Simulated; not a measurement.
Worked example: relaxation of cell and atoms of MgB₂ (P6/mmm, 3 atoms in the cell).

Computed with PBEsol, default PAW files made with PBE (plane waves).

The change in words: atoms on their sites; basis.ecutwfc: 420 eV → 210 eV; relax: default → cell and atoms. Reference geometry:
```yaml
crystal:
  lattice:
    - [1.55272, -2.68940, 0.00000]
    - [1.55272, 2.68940, 0.00000]
    - [0.00000, 0.00000, 3.53760]
  atoms:
    - { symbol: Mg, position: [0.00000, 0.00000, 0.01413] }
    - { symbol: B, position: [0.33333, 0.66667, 0.50000] }
    - { symbol: B, position: [0.66667, 0.33333, 0.50000] }
```

Reference input (self-consistent single point, DFT, PBEsol, plane waves, default PAW files made with PBE): basis.ecutwfc = 420 eV; kpoints.mp_grid.grid = 12 12 9; hamiltonian.xc = pbesol; hamiltonian.pseudopotentials = {kind: paw} (the program's default PAW files); scf.occupations.method = fermi_dirac; scf.occupations.width = 0.1 eV. This run's input differs from it in these lines:

Input for the program:
```diff
@@ -6,7 +6,7 @@
   atoms:
-    - { symbol: Mg, position_ang: [0.00000000, 0.00000000, 0.05000044] }
-    - { symbol: B, position_ang: [1.55272500, 0.89646813, 1.76880000] }
-    - { symbol: B, position_ang: [1.55272500, -0.89646813, 1.76880000] }
+    - { symbol: Mg, position_ang: [0.00000000, 0.00000000, 0.00000000] }
+    - { symbol: B, position_ang: [1.55272500, 0.89646635, 1.76880000] }
+    - { symbol: B, position_ang: [1.55272500, -0.89646635, 1.76880000] }
 basis:
-  ecutwfc: 420.0
+  ecutwfc: 210.0
 kpoints:
@@ -18,2 +18,4 @@
   occupations: { method: fermi_dirac, width: 0.1 }
+relax:
+  cell: {}
 output:
```

The program printed (abridged):

```
   [... SCF lines of the steps left out ...]
relax step   1: F+E_penalty+E_count = -2215.88037592 eV  Δ(F+E_penalty+E_count) = +0.000e0 eV  max|allowed force component| = 6.823e-17 eV/Å  Δτ_max = 0.0000 Å  P = -3.238 GPa  Ω = 29.545 Å³  (6 SCF iters, dr2 threshold 1.00e-7 eV, accepted)
relax step   2: F+E_penalty+E_count = -2216.03317054 eV  Δ(F+E_penalty+E_count) = -1.528e-1 eV  max|allowed force component| = 7.401e-17 eV/Å  Δτ_max = 0.0000 Å  P = +2.385 GPa  Ω = 29.069 Å³  energy of the carried Pulay correction = +1.519e-1 eV  [...]
   [... lines left out ...]
relax step  14: F+E_penalty+E_count = -2215.90528678 eV  Δ(F+E_penalty+E_count) = -4.957e-3 eV  max|allowed force component| = 1.850e-17 eV/Å  Δτ_max = 0.0000 Å  P = -0.000 GPa  Ω = 28.933 Å³  energy of the carried Pulay correction = +4.950e-3 eV  [...]
relax step  15: F+E_penalty+E_count = -2215.89656028 eV  Δ(F+E_penalty+E_count) = +8.726e-3 eV  max|allowed force component| = 1.049e-16 eV/Å  Δτ_max = 0.0000 Å  P = +0.009 GPa  Ω = 28.933 Å³  stress off target by 2.92e-2 GPa  SCF on the basis [...]
basis re-selected at this cell: Δ(F+E_penalty+E_count) = +8.726e-3 eV, ΔP = +0.010 GPa vs the last step
the relaxation is at rest under the 24 symmetry operations that the run kept from its start: a minimum is not shown …
Stability not checked: this state was not tested for a lower state beside it, because too few of the mixer's solves of this state at the end of the SCF gave a …
Free energy (F): -2215.896560 eV
Internal energy: -2215.876355 eV  (E = F + TS)
   [... lines left out ...]
Fermi energy:    9.243246 eV
  cell:  # Å, volume = 28.9331 Å³
   [... lines left out ...]
    - [1.5428967621146963, -2.6723755828161653, 0.0]
    - [1.5428967621146963, 2.6723755828161653, 0.0]
    - [0.0, 0.0, 3.5085774938389482]
  atoms:
    - { symbol: Mg, position: [-2.31978445566568e-34, -1.3969729461295523e-34, 0.0] }
    - { symbol: B, position: [0.33333333333333326, 0.6666666666666666, 0.49999999999999994] }
    - { symbol: B, position: [0.6666666666666666, 0.33333333333333326, 0.49999999999999994] }
```

The run converged. 

Summary of the result:
| Property | Result |
|---|---|
| Free energy E − TS (on the zero of these files) | -2215.8966 eV |
| Fermi level (on the code's own zero) | 9.24 eV |
| Pressure | 0.01 GPa |
| Final cell | a = 3.0858 Å, b = 3.0858 Å, c = 3.5086 Å, α = 90.00°, β = 90.00°, γ = 120.00° |
| Final volume per atom | 9.64 Å³ |
| Relaxation steps | 15 |

The starting cell has typed, rounded lattice constants, without a prior relaxation at this level. Its lattice was rescaled by up to half a per cent. The relaxation keeps the symmetry of its start, so its end need not be a minimum. The program's pressure includes its estimate of the finite-basis (Pulay) stress. Without the estimate this run gives -51.80 GPa. The cutoff lies below the one recommended for these files.
